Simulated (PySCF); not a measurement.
Gas-phase reaction: 2 InH + 4 HCl = 2 InCl₂ + 3 H₂

Energies from PySCF, thermal terms from the rigid-rotor harmonic-oscillator model, ideal gas at 1 bar. † marks an energy on the PBE0/def2-TZVP geometry and frequencies; other levels use their own. CCSD(T) freezes the core. Open shells (unrestricted): InCl₂ (multiplicity 2); the rest are closed-shell singlets. B3LYP is the form with VWN-RPA correlation. In: scalar-relativistic def2 core potential, no spin-orbit coupling. InH, InCl₂: computed as isolated molecules; such fragments, hydroxides, amides, oligomers or adducts are transient or little studied in the gas. CCSD(T) isn't extrapolated to the basis-set limit; its ΔH°(298 K) is -278.4 kJ in def2-SVP and -284.5 kJ in def2-TZVPP. The harmonic model lacks anharmonicity and excited electronic states, which grow with temperature; levels with a mode under 35 cm⁻¹ are left out. Soft modes under 120 cm⁻¹ make the harmonic entropy rough for InCl₂.

| level | ΔE electronic, kJ | ΔH°(298 K), kJ | ΔS°(298 K), J/K | ΔG°(1800 K), kJ |
|---|---|---|---|---|
| B3LYP/def2-TZVP† | -301 | -300 | -143 | -73 |
| CCSD(T)/def2-SVP† | -279 | -278 | -143 | -52 |
| CCSD(T)/def2-TZVPP† | -285 | -285 | -143 | -58 |
| HF/def2-TZVP† | -352 | -351 | -143 | -124 |
| M06-2X/def2-TZVP† | -392 | -391 | -143 | -164 |
| PBE/def2-TZVP† | -318 | -318 | -143 | -91 |
| PBE0/def2-QZVP† | -309 | -308 | -143 | -81 |
| PBE0/def2-SVP† | -312 | -311 | -143 | -85 |
| PBE0/def2-TZVP | -320 | -320 | -143 | -93 |
| LDA/def2-TZVP† | -316 | -315 | -143 | -89 |
ΔH° is lowest at M06-2X/def2-TZVP† and highest at CCSD(T)/def2-SVP†. No reference value is set beside these.
